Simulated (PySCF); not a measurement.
Gas-phase reaction: 2 GeCl2 + 3 H2 ⇌ Ge2H6 + 4 Cl

Energies from PySCF, thermal terms from the rigid-rotor harmonic-oscillator model, ideal gas at 1 bar. † marks an energy on the PBE0/def2-TZVP geometry and frequencies; other levels use their own. 6-31G* has spherical d functions here. Open shells (unrestricted): Cl (multiplicity 2, electronic degeneracy 6); the rest are closed-shell singlets. Spin-orbit splitting is ignored; it lowers the true energy and changes the entropy of Cl. B3LYP is the form with VWN-RPA correlation. Ge: all electrons, no relativistic terms. The harmonic model lacks anharmonicity and excited electronic states, which grow with temperature; levels with a mode under 35 cm⁻¹ are left out. Internal rotation in Ge2H6 is treated as a harmonic vibration of one conformer, which makes the entropy rough.

```
level             ΔE electronic, kJ  ΔH°(298 K), kJ  ΔS°(298 K), J/K  ΔG°(1800 K), kJ
----------------  -----------------  --------------  ---------------  ---------------
B3LYP/6-31G*                    925             943              -11              956
B3LYP/def2-TZVP†                945             965               -9              975
HF/6-31G*                       553             575              -10              593
PBE/def2-TZVP†                 1003            1023               -9             1034
PBE0/def2-QZVP†                 929             949               -9              960
```
ΔH° is lowest at HF/6-31G* and highest at PBE/def2-TZVP†. No reference value is set beside these.
